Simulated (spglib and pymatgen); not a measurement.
## BaWO₄: one structure

A powder of BaWO₄ is tetragonal.

Simulated powder pattern, Co Kα, λ = 1.79026 Å (kinematic, ideal powder, no thermal factors, no anomalous dispersion; the 18 strongest lines at most, above 1 %, up to 2θ = 90°):

| 2θ (°) | I/Imax (%) |
|---|---|
| 19.91 | 5.9 |
| 30.55 | 2.7 |
| 30.61 | 100 |
| 32.65 | 17 |
| 36.83 | 24 |
| 42.22 | 1.6 |
| 50.03 | 28 |
| 53.08 | 11 |
| 57.00 | 18 |
| 62.52 | 27 |
| 63.72 | 13 |
| 68.41 | 2.1 |
| 78.37 | 3.7 |
| 80.31 | 7.9 |
| 81.64 | 15 |
| 86.43 | 6.4 |
| 87.51 | 6.0 |
| 89.89 | 6.6 |

Q: Index the lines and give the lattice centring and cell parameters.

A: Centring I, a = b = 5.667 Å, c = 12.739 Å, α = β = γ = 90.00°. Lines: 19.91° (101), 30.55° (103), 30.61° (112), 32.65° (004), 36.83° (200), 42.22° (121)+(211), 50.03° (204), 53.08° (220), 57.00° (116), 62.52° (132)+(312), 63.72° (224), 68.41° (008), 78.37° (400), 80.31° (208), 81.64° (316)+(136), 86.43° (332), 87.51° (404), 89.89° (240)+(420). The structure behind the pattern has space group I4₁/a, origin choice 1 (No. 88); the lines alone need not fix it.

The structure is the DFT-relaxed one (GGA, GGA+U or r2SCAN) of Materials Project entry mp-19048. Worked out with spglib and pymatgen to 0.01 Å.
